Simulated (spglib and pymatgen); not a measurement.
Space group P4/nmm, origin choice 1 (No. 129); a = b = 3.9428 Å, c = 6.7180 Å, α = β = γ = 90.00°

```json
[
 {"atom": "Gd", "site": "2c", "symmetry": "4mm", "x": "0.5000", "y": "0.0000", "z": "0.1712"},
 {"atom": "Cl", "site": "2c", "symmetry": "4mm", "x": "0.0000", "y": "0.5000", "z": "0.3713"},
 {"atom": "O", "site": "2a", "symmetry": "-4m2", "x": "0.0000", "y": "0.0000", "z": "0.0000"}
]
```

Q: Describe the stacking of atomic layers parallel to (101) and the surface mesh of an ideal cut.

A: Surface mesh 3.943 Å × 7.790 Å, angle 90.0°, area 30.71 Å². The stacking repeats (up to a lateral shift) every 3.400 Å. Layers (atoms within 0.1 Å grouped), per mesh:

| layer | height (Å) | atoms | gap to next (Å) |
|---|---|---|---|
| 1 | 0.00 | Cl | 0.44 |
| 2 | 0.44 | O | 0.58 |
| 3 | 1.02 | Gd | 0.54 |
| 4 | 1.56 | Gd | 0.58 |
| 5 | 2.14 | O | 0.44 |
| 6 | 2.58 | Cl | 0.82 |

Coordinates from mp-23050 of the Materials Project (computed, not measured). Worked out with spglib and pymatgen to 0.01 Å.
